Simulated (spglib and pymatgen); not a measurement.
Total pair distribution g(r) of the ideal crystal, all pairs weighted alike, broadened by a Gaussian of σ = 0.08 Å:

(r (Å), g(r)): (1.6, 0.00); (1.7, 0.13); (1.8, 0.99); (1.9, 2.62); (2.0, 2.87); (2.1, 1.16); (2.2, 0.31); (2.3, 0.13); (2.4, 0.32); (2.5, 0.77); (2.6, 0.82); (2.7, 0.85); (2.8, 1.26); (2.9, 1.57); (3.0, 1.55); (3.1, 1.43); (3.2, 1.47); (3.3, 1.27); (3.4, 1.08); (3.5, 1.10); (3.6, 0.99); (3.7, 0.99); (3.8, 0.85); (3.9, 0.71); (4.0, 0.82); (4.1, 0.71); (4.2, 0.69); (4.3, 0.72); (4.4, 0.81); (4.5, 0.96); (4.6, 0.97); (4.7, 1.05); (4.8, 1.18); (4.9, 1.27); (5.0, 0.93); (5.1, 0.62); (5.2, 0.68); (5.3, 0.80); (5.4, 1.04); (5.5, 1.43); (5.6, 1.49); (5.7, 1.22); (5.8, 1.13); (5.9, 1.04); (6.0, 1.06)

**Question.** Pick the candidate that matches the pair distribution.
A) K2LiNbO4, P2₁/c (No. 14), a = 5.9293 Å, b = 8.2750 Å, c = 12.4672 Å, α = γ = 90.00°, β = 104.77°
B) K2Ni(NO3)4, Cc (No. 9), a = 17.0777 Å, b = 7.1936 Å, c = 9.2376 Å, α = γ = 90.00°, β = 98.05°
C) K2Li3NiO4, P2₁/c (No. 14), a = 5.5456 Å, b = 8.7958 Å, c = 10.9668 Å, α = γ = 90.00°, β = 111.50°
D) Na2Li(NiO2)3, P-1 (No. 2), a = 3.0223 Å, b = 6.2028 Å, c = 6.7388 Å, α = 72.30°, β = 77.83°, γ = 86.50°

**Answer.** C, K2Li3NiO4, P2₁/c (No. 14), a = 5.5456 Å, b = 8.7958 Å, c = 10.9668 Å, α = γ = 90.00°, β = 111.50°

Other candidates: K2LiNbO4, DFT-relaxed, Materials Project mp-759900; Na2Li(NiO2)3, DFT-relaxed, Materials Project mp-1290445; K2Ni(NO3)4, DFT-relaxed, Materials Project mp-556059.

The structure is the DFT-relaxed one (GGA, GGA+U or r2SCAN) of Materials Project entry mp-774432. (spglib and pymatgen; tolerance 0.01 Å.)
